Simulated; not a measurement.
A geometry optimisation was started from the structure below. [GeH3(iBu)]+ (intended: bonds 3 C–C, 1 C–Ge, 9 C–H, 3 Ge–H), torsions set: Ge1-C2-C3-C4 = 180 deg, C2-C3-C4-H12 = -60 deg.

```xyz
17

Ge     1.9119     1.3334    -0.3272
C      0.6102     0.2969     0.7387
C     -0.7232    -0.0288     0.0661
C     -1.6238    -0.8284     1.0013
C     -0.5016    -0.7894    -1.2356
H      3.2268     1.3584     0.3866
H      2.1807     0.7788    -1.6915
H      1.5025     2.7595    -0.5089
H      0.4213     0.8708     1.6499
H      1.0908    -0.6321     1.0539
H     -1.2263     0.9200    -0.1652
H     -1.1395    -1.7636     1.2765
H     -2.5695    -1.0583     0.5164
H     -1.8313    -0.2668     1.9104
H     -0.1499    -1.7987    -1.0173
H      0.2454    -0.2882    -1.8481
H     -1.4250    -0.8631    -1.8059
```
Charge +1, spin multiplicity 2.

Where does a relaxation with B3LYP (VWN5)/def2-TZVP, unrestricted take it?

After 19 energy evaluations the energy has fallen by 25.1 kcal/mol and the intended bonds are there. The end point (C1): minimum. The set torsions now read -172, -65°.

Final geometry:
Distances (Å): Ge1–C2 2.259, Ge1–H6 1.527, Ge1–H7 1.526, Ge1–H8 1.526, C2–C3 1.472, C2–H9 1.090, C2–H10 1.090, C3–C4 1.611, C3–C5 1.523, C3–H11 1.093, C4–H12 1.088, C4–H13 1.092, C4–H14 1.087, C5–H15 1.092, C5–H16 1.092, C5–H17 1.089; angles (°): C2–Ge1–H6 98.0, C2–Ge1–H7 100.6, C2–Ge1–H8 101.6, H6–Ge1–H7 117.1, H6–Ge1–H8 117.0, H7–Ge1–H8 117.0, Ge1–C2–C3 109.5, Ge1–C2–H9 94.9, Ge1–C2–H10 97.8, C3–C2–H9 117.7, C3–C2–H10 117.8, H9–C2–H10 114.0, C2–C3–C4 101.2, C2–C3–C5 116.9, C2–C3–H11 111.4, C4–C3–C5 110.1, C4–C3–H11 104.4, C5–C3–H11 111.5, C3–C4–H12 110.6, C3–C4–H13 104.1, C3–C4–H14 111.9, H12–C4–H13 110.0, H12–C4–H14 110.4, H13–C4–H14 109.6, C3–C5–H15 111.5, C3–C5–H16 111.5, C3–C5–H17 110.3, H15–C5–H16 108.3, H15–C5–H17 108.1, H16–C5–H17 107.0.

At the end point <S²> = 0.75. Bonds are judged by distance (1.2 times the sum of covalent radii, 1.32 for bridging hydrogen, 1.5 where pieces are held stiffly; atoms across a flat four-ring of two O, N, S or halogen bridges, and doubly bridged s-block atoms, are not joined).
